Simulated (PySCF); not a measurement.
Gas-phase reaction: 2 F2 + C2H6 + 3 C2H2 (acetylene) → 4 CH2CHF

Computed with PySCF and rigid-rotor harmonic-oscillator thermochemistry at 1 bar. † marks an energy on the PBE0/def2-TZVP geometry and frequencies; other levels use their own. MP2 and CCSD(T) freeze the core. 6-31G* has spherical d functions here. All species are closed-shell singlets. MP2 isn't extrapolated to the basis-set limit; its ΔH°(298 K) is -1190.4 kJ in def2-SVP and -1187.1 kJ in def2-TZVPP. CCSD(T) isn't extrapolated to the basis-set limit; its ΔH°(298 K) is -1177.8 kJ in def2-SVP and -1170.5 kJ in def2-TZVPP. The harmonic model lacks anharmonicity and excited electronic states, which grow with temperature; levels with a mode under 35 cm⁻¹ are left out. Internal rotation in C2H6 is treated as a harmonic vibration of one conformer, which makes the entropy rough.

```
level                ΔE electronic, kJ  ΔH°(298 K), kJ  ΔS°(298 K), J/K  ΔG°(1400 K), kJ
-------------------  -----------------  --------------  ---------------  ---------------
CCSD(T)/def2-TZVPP†              -1199           -1171             -223             -836
HF/6-31G*                        -1299           -1267             -220             -936
HF/def2-TZVP†                    -1299           -1271             -223             -936
MP2/def2-SVP†                    -1219           -1190             -223             -856
PBE/def2-SVP                     -1276           -1251             -223             -919
PBE0/def2-TZVP                   -1280           -1251             -223             -917
ωB97X-V/def2-TZVP†               -1254           -1226             -223             -892
```
ΔH° is lowest at HF/def2-TZVP† and highest at CCSD(T)/def2-TZVPP†. No reference value is set beside these.
